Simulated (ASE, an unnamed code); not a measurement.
A thermal frame of KZnF3 (cubic perovskite), cell K8Zn8F24, begun in the crystal structure [in the CHGNet run: it stayed crystalline; mean temperature 293 K (target 300 K); density 3.73 g/cm³, volume +8 % from the start crystal's], from MD with the machine-learned potential CHGNet 0.3.0 in ASE at 300 K. Method: HSE06 (plane waves, PAW; the unnamed code).

| Quantity | Value |
|---|---|
| plane-wave cutoff | 420 eV |
| k-points | Γ only |
| Fermi-Dirac width | 0.026 eV |
| spin | not polarised; no spin-orbit coupling |

A check of the k-sampling: on the last frame of the same run a denser mesh moved the PBE forces by 0.006 eV/Å rms, the static pressure by 0.00 GPa and the free energy by 0 meV/atom. Warnings of the run: stress exchange threshold loose, stress scf threshold loose.

```
CELL_PARAMETERS angstrom
      8.31392     0.00000     0.00000
      0.00000     8.31392     0.00000
      0.00000     0.00000     8.31392
ATOMIC_POSITIONS crystal
  K  0.03878 0.98234 0.01437
  Zn 0.28304 0.25623 0.28441
  F  0.27609 0.01121 0.31649
  F  0.04021 0.24738 0.27728
  F  0.28571 0.22584 0.04906
  K  0.05218 0.98007 0.52907
  Zn 0.28636 0.23667 0.77631
  F  0.29096 0.99322 0.80370
  F  0.02970 0.23455 0.77879
  F  0.26032 0.22976 0.53973
  K  0.01905 0.48278 0.03008
  Zn 0.28570 0.74365 0.28901
  F  0.30510 0.50399 0.31256
  F  0.02771 0.71335 0.29460
  F  0.29814 0.73314 0.04035
  K  0.03909 0.47371 0.55121
  Zn 0.28799 0.73769 0.79742
  F  0.29330 0.47441 0.82579
  F  0.05273 0.76559 0.79303
  F  0.29055 0.75840 0.54690
  K  0.53230 0.02326 0.05152
  Zn 0.78511 0.23986 0.28673
  F  0.77872 0.00180 0.30643
  F  0.52978 0.25289 0.29806
  F  0.78972 0.22293 0.03814
  K  0.51686 0.99861 0.55569
  Zn 0.77950 0.22735 0.78493
  F  0.77008 0.99004 0.76972
  F  0.54222 0.24846 0.76108
  F  0.78801 0.27347 0.53049
  K  0.52250 0.48416 0.05503
  Zn 0.78796 0.75216 0.28320
  F  0.77542 0.50303 0.27562
  F  0.53515 0.77320 0.26279
  F  0.77419 0.77834 0.02515
  K  0.55131 0.49756 0.53576
  Zn 0.78149 0.74179 0.78506
  F  0.79737 0.49562 0.78922
  F  0.52825 0.72087 0.76029
  F  0.78412 0.73434 0.52984
```

Question: Give the forces on all atoms (eV/Å), the static pressure (no kinetic part), the Kohn-Sham gap at the supercell's Γ point.

Answer: 
| atom | Fx Fy Fz |
|---|---|
| K1 | 0.015 0.329 0.320 |
| Zn2 | -0.114 -0.494 0.551 |
| F3 | 0.115 -0.981 -0.600 |
| F4 | -0.482 0.286 0.033 |
| F5 | 0.115 0.271 -0.523 |
| K6 | -0.308 0.086 0.113 |
| Zn7 | -0.158 0.104 0.573 |
| F8 | 0.229 0.297 -0.076 |
| F9 | -0.086 -0.066 0.265 |
| F10 | 0.320 0.454 0.180 |
| K11 | 0.098 -0.024 0.119 |
| Zn12 | 0.258 0.424 0.291 |
| F13 | -0.174 -0.218 -0.196 |
| F14 | 0.599 0.540 -0.310 |
| F15 | -0.355 0.174 0.308 |
| K16 | -0.156 0.241 -0.223 |
| Zn17 | 0.504 -0.047 -0.315 |
| F18 | -0.349 0.100 -0.508 |
| F19 | -0.659 -0.510 -0.076 |
| F20 | -0.210 -0.303 -0.381 |
| K21 | -0.023 -0.481 0.045 |
| Zn22 | 0.161 0.479 0.366 |
| F23 | 0.256 -0.262 -0.113 |
| F24 | 0.223 -0.058 -0.208 |
| F25 | -0.204 0.213 -0.168 |
| K26 | 0.152 -0.205 -0.431 |
| Zn27 | 0.497 0.698 -0.391 |
| F28 | 0.110 -0.177 -0.021 |
| F29 | -0.325 -0.107 0.387 |
| F30 | 0.076 -0.374 0.071 |
| K31 | 0.163 0.251 -0.155 |
| Zn32 | -0.541 -0.155 0.089 |
| F33 | -0.090 -0.272 -0.328 |
| F34 | -0.107 -0.283 0.402 |
| F35 | 0.324 -0.325 0.125 |
| K36 | 0.016 -0.003 -0.047 |
| Zn37 | -0.268 -0.076 -0.335 |
| F38 | 0.029 0.150 0.265 |
| F39 | 0.254 0.207 0.472 |
| F40 | 0.096 0.117 0.433 |
static pressure (no kinetic part): -2.97 GPa
Kohn-Sham gap at the supercell's Γ point: 5.95 eV
